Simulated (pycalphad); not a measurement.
All values are pycalphad results on the COST 507 light-alloy database (1999) (1 atm), not direct measurements. These are 1990s assessments: newer ones move some temperatures and phases. Diffusion is slow at the low end, where real alloys seldom reach equilibrium.

Problem. How does the equilibrium phase assembly of Al-4.05Cu-0.2728Mg (wt.%) change on cooling from 827 °C to 107 °C?

Solution. 
| T (°C) | phases above | phases below |
|---|---|---|
| 648.3 | LIQUID | FCC_A1 + LIQUID |
| 566.0 | FCC_A1 + LIQUID | FCC_A1 |
| 503.3 | FCC_A1 | ALCU_THETA + FCC_A1 |
| 239.2 | ALCU_THETA + FCC_A1 | ALCU_THETA + FCC_A1 + SPHASE |
Changes were sought between steps of 40 K, so a narrower field can be missed.

Database names, with the compositions (at.%) that they take in these runs: ALCU_THETA: Al 67 Cu 32; SPHASE: Al 50 Cu 25 Mg 25. FCC_A1 is fcc.
